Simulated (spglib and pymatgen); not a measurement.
An unreduced description of a crystal follows.

```xyz
18
Lattice="2.0455 6.6067 -2.1995 -6.6785 -10.4571 -1.8477 -2.3706 5.8589 3.5671" Properties=species:S:1:pos:R:3 pbc="T T T"
Cs    -6.4118    -8.9419    -1.3359
Cs    -3.2163     3.1609     2.6807
O     -5.9513    -1.6715     1.6813
O     -4.3065    -1.3929    -0.4665
O     -1.2973     4.1872    -0.3393
O     -2.5949     0.0237     1.0390
O     -2.1836     6.3537     0.9736
O     -7.0332    -5.8047     0.3058
O     -5.1866     0.7671     0.8614
O     -3.6768    -4.1094    -0.3365
O     -2.3959     0.0589    -1.7161
O     -5.3990    -5.5279    -1.8282
O     -6.2853    -3.3613    -0.5153
O     -3.2761     2.2188    -0.3882
Ti    -4.8140    -2.8904     0.6724
W     -5.9993     0.0390     2.4560
W     -3.7913     0.4129    -0.4273
W     -0.4521     5.6415     0.4965
```

Q: Determine the space group and list the independent atoms.

A: Trigonal, point group -3m, Pearson symbol hR18; the primitive cell holds 18 atoms. Sites, in one of the equivalent choices of origin:

Space group R-3m, hexagonal axes (No. 166); a = 7.302 Å, b = 7.302 Å, c = 17.723 Å, α = 90.00°, β = 90.00°, γ = 120.00°

```
atom  site  symmetry       x       y       z
----  ----  --------  ------  ------  ------
Cs      6c        3m  0.0000  0.0000  0.3709
Ti      3a       -3m  0.0000  0.0000  0.0000
W       9d      .2/m  0.5000  0.5000  0.5000
O      18h        .m  0.1234  0.2467  0.1881
O      18h        .m  0.2483  0.1242  0.0651
```

Structure: Materials Project mp-1226157, relaxed with DFT. (spglib and pymatgen; tolerance 0.01 Å.)
